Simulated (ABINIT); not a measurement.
# Worked example: self-consistent single point of a sheet of SnSe₂ (3 atoms in the cell) in ABINIT

Method: PBE, PAW (JTH v2.0 PBE PAW) (plane waves; ABINIT 10.0.3).

This input was run:

```
# SnSe2, JTH v2.0 PBE PAW
pp_dirpath "./"
pseudos "Sn.GGA_PBE-JTH.xml, Se.GGA_PBE-JTH.xml"
acell 3.8124630000 3.8124629154 17.0997360000 Angstrom
rprim
         1.0000000000    0.0000000000    0.0000000000
        -0.4999998799    0.8660254731    0.0000000000
         0.0000000000    0.0000000000    1.0000000000
natom 3
ntypat 2
znucl 50 34
typat 1 2 2
xcart
         0.0215880652   -0.0433280779    8.5740128272
        -0.0074358714    2.2297600229   10.0169569499
         1.8920798062    1.1152580550    7.0586342229
      Angstrom
ecut 20 Ha
pawecutdg 40 Ha
occopt 7
tsmear 0.00367493
nband 18
kptopt 1
ngkpt 5 5 1
nshiftk 1
shiftk 0 0 0
nstep 50
tolvrs 1.0e-08
diemac 20
prtwf 0
prtden 0
enunit 2
```

Output, abridged:

```
 Symmetries : space group P1 (#  1); Bravais aP (primitive triclinic)

 -outvars: echo values of preprocessed input variables --------
            acell      7.2045109618E+00  7.2045108019E+00  3.2313817985E+01 Bohr
           diemac      2.00000000E+01
             ecut      2.00000000E+01 Hartree
           enunit           2
              ixc     -101130
         kptrlatt        5    0    0      0    5    0      0    0    1
          kptrlen      3.60225540E+01
            natom           3
            nband          18
            ngfft          30      30     135
          ngfftdg          45      45     192
             nkpt          13
            nstep          50
             nsym           1
           ntypat           2
           occopt           7
        pawecutdg      4.00000000E+01 Hartree
            rprim      1.0000000000E+00  0.0000000000E+00  0.0000000000E+00
                      -4.9999987990E-01  8.6602547310E-01  0.0000000000E+00
                       0.0000000000E+00  0.0000000000E+00  1.0000000000E+00
          spgroup           1
           tolvrs      1.00000000E-08
           tsmear      3.67493000E-03 Hartree
            typat      1  2  2
           useylm           1
             xred     -8.9899999767E-04 -1.3123000009E-02  5.0141200000E-01
                       3.3571899997E-01  6.7533900000E-01  5.8579600000E-01
                       6.6517999998E-01  3.3778400001E-01  4.1279200000E-01
            znucl       50.00000   34.00000

== DATASET  1 ==================================================================

 Real(R)+Recip(G) space primitive vectors, cartesian coordinates (Bohr,Bohr^-1):
 R(1)=  7.2045110  0.0000000  0.0000000  G(1)=  0.1388019  0.0801373  0.0000000
 R(2)= -3.6022545  6.2392899  0.0000000  G(2)=  0.0000000  0.1602746  0.0000000
 R(3)=  0.0000000  0.0000000 32.3138180  G(3)=  0.0000000  0.0000000  0.0309465
 Unit cell volume ucvol=  1.4525395E+03 bohr^3
 Angles (23,13,12)=  9.00000000E+01  9.00000000E+01  1.19999992E+02 degrees

 Coarse grid specifications (used for wave-functions):

 getcut: wavevector=  0.0000  0.0000  0.0000  ngfft=  30  30 135
         ecut(hartree)=     20.000   => boxcut(ratio)=   2.05985

 Fine grid specifications (used for densities):

 getcut: wavevector=  0.0000  0.0000  0.0000  ngfft=  45  45 192
         ecut(hartree)=     40.000   => boxcut(ratio)=   2.08698

   2.29087519E+03                                ecore*ucvol(ha*bohr**3)

_setup2: Arith. and geom. avg. npw (full set) are    6207.800    6207.774

--- !BeginCycle
solver: {iscf: 17, nstep: 50, nline: 4, wfoptalg: 10, }
tolerances: {tolvrs: 1.00E-08, }
...

     iter   Etot(hartree)      deltaE(h)  residm     nres2
 ETOT  1  -88.842207683786    -8.884E+01 6.658E-02 3.302E+00
 ETOT  2  -88.899336156862    -5.713E-02 3.777E-03 7.318E-01
 ETOT  3  -88.898467864273     8.683E-04 8.234E-04 8.270E-02
 ETOT  4  -88.898442808062     2.506E-05 7.337E-04 4.287E-03
 ETOT  5  -88.898444627326    -1.819E-06 8.012E-04 4.219E-04
 ETOT  6  -88.898437747220     6.880E-06 5.841E-04 1.216E-04
   [... 8 lines left out ...]
 ETOT 15  -88.898453930919    -4.006E-06 1.012E-05 6.264E-07
 ETOT 16  -88.898456048282    -2.117E-06 1.311E-05 1.828E-07
 ETOT 17  -88.898456832273    -7.840E-07 5.812E-06 3.872E-08
 ETOT 18  -88.898456961568    -1.293E-07 2.424E-07 1.303E-08
 ETOT 19  -88.898457018447    -5.688E-08 2.514E-07 1.890E-09

 At SCF step   19       nres2   =  1.89E-09 < tolvrs=  1.00E-08 =>converged.

 Cartesian components of stress tensor (hartree/bohr^3)
  sigma(1 1)= -8.01587006E-05  sigma(3 2)=  2.93774764E-06
  sigma(2 2)= -7.62860033E-05  sigma(3 1)= -1.48126666E-06
  sigma(3 3)= -1.02653995E-04  sigma(2 1)=  1.51276999E-06

 ----iterations are completed or convergence reached----

 reduced coordinates (array xred) for    3 atoms
      -0.000898999998     -0.013123000009      0.501411999998
       0.335718999972      0.675339000000      0.585796000003
       0.665179999982      0.337784000014      0.412791999999
 cartesian forces (eV/Angstrom) at end:
    1     -0.25186956098810     0.49684291454474    -0.68155835802231
    2      0.14951037686558    -0.29414734030293     1.74135495244995
    3      0.10235918412252    -0.20269557424181    -1.05979659442764
 frms,max,avg= 7.5208878E-01 1.7413550E+00   2.349E-03 -1.684E-03 -7.509E-03 e/A
 length scales=  7.204510961760  7.204510801889 32.313817984645 bohr
              =  3.812463000000  3.812462915400 17.099736000000 angstroms
 Fermi (or HOMO) energy (hartree) =  -0.10096   Average Vxc (hartree)=  -0.14853
 Eigenvalues (hartree) for nkpt=  13  k points:
 kpt#   1, nband= 18, wtk=  0.04000, kpt=  0.0000  0.0000  0.0000 (reduced coord)
  -0.89950   -0.89939   -0.89824   -0.89755   -0.89751   -0.63313   -0.56989   -0.31508
  -0.15317   -0.15220   -0.14620   -0.13015   -0.12559   -0.05773   -0.01123    0.04841
   0.05101    0.08299
      occupation numbers for kpt#   1
   2.00000    2.00000    2.00000    2.00000    2.00000    2.00000    2.00000    2.00000
   2.00000    2.00000    2.00000    2.00000    2.00000    0.00000    0.00000    0.00000
   0.00000    0.00000
 prteigrs : prtvol=0 or 1, do not print more k-points.

 Fermi (or HOMO) energy (eV) =  -2.74725   Average Vxc (eV)=  -4.04177
 Eigenvalues (   eV  ) for nkpt=  13  k points:
 kpt#   1, nband= 18, wtk=  0.04000, kpt=  0.0000  0.0000  0.0000 (reduced coord)
 -24.47665  -24.47361  -24.44238  -24.42353  -24.42246  -17.22831  -15.50749   -8.57386
  -4.16808   -4.14153   -3.97838   -3.54167   -3.41746   -1.57105   -0.30557    1.31723
   1.38811    2.25831
 prteigrs : prtvol=0 or 1, do not print more k-points.

--- !EnergyTerms
comment             : Components of total free energy in Hartree
kinetic             :  1.86890363600307E+01
hartree             :  1.74086626408225E+02
xc                  : -1.95170232985753E+01
Ewald energy        :  8.90890891533908E+01
psp_core            :  1.57715175587622E+00
local_psp           : -3.75289703710068E+02
spherical_terms     :  2.24663747157072E+01
internal            : -8.88984486154127E+01
'-kT*entropy'       : -3.38760472772886E-18
total_energy        : -8.88984486154127E+01
total_energy_eV     : -2.41904980983248E+03
...

-Cartesian components of stress tensor (GPa)         [Pressure=  2.5410E+00 GPa]
- sigma(1 1)= -2.35835000E+00  sigma(3 2)=  8.64315050E-02
- sigma(2 2)= -2.24441133E+00  sigma(3 1)= -4.35803623E-02
- sigma(3 3)= -3.02018431E+00  sigma(2 1)=  4.45072223E-02

 Calculation completed.
```

The run converged in 19 iterations.

The starting cell was generated: these elements placed on a structure prototype, without a prior relaxation; it need not be a known phase or ordering of this composition. Its atoms were displaced at random. Forces in this geometry exceed 1 eV/Å.

These are the values that this program gave, and no reference: the one-centre exchange-correlation terms come from a truncated expansion.

Cost on one core of a shared machine: roughly 90 s.
